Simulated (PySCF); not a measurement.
Gas-phase reaction: 2 MgH2 + F2 = 2 MgF + 2 H2

Computed with PySCF and rigid-rotor harmonic-oscillator thermochemistry at 1 bar. † marks an energy on the PBE0/def2-TZVP geometry and frequencies; other levels use their own. MP2 freezes the core. Open shells (unrestricted): MgF (multiplicity 2); the rest are closed-shell singlets. For Mg the outer core is correlated in a valence basis, which is rough. MgH2: computed as isolated molecules; such fragments, hydroxides, amides, oligomers or adducts are transient or little studied in the gas. MP2 isn't extrapolated to the basis-set limit.

ωB97X-V/def2-TZVP† gives ΔH°(298 K) = -703 kJ.

Task: What do M06-2X/def2-TZVP†, PBE/def2-SVP, MP2/def2-SVP† give?

Result: M06-2X/def2-TZVP†: -766 kJ; PBE/def2-SVP: -694 kJ; MP2/def2-SVP†: -794 kJ. For scale, ΔH°(298 K) is -703 kJ at this level, -697 kJ at ωB97M-V/def2-TZVP†, and runs from -826 to -450 kJ over the 20 levels computed.
